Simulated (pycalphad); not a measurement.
All values are pycalphad results on the COST 507 light-alloy database (1999) (1 atm), not direct measurements. The database dates from 1999; later assessments differ in places, in temperatures and in the compounds included. Amounts are mole fractions of atoms.

Question: Give the equilibrium state of Cu-0.2Y (at.%) at 777 °C.

Answer: fcc, fraction 0.985, with <0.01 Y at.%; CU6Y, fraction 0.015, with 13.1 Y at.%.

Question: Give the equilibrium state of Cu-0.2Y (at.%) at 1027 °C.

Answer: fcc, fraction 0.946, with <0.01 Y at.%; liquid, fraction 0.054, with 3.7 Y at.%.

Database names, with the compositions (at.%) that they take in these runs: CU6Y: Cu 85-87 Y 13-15.
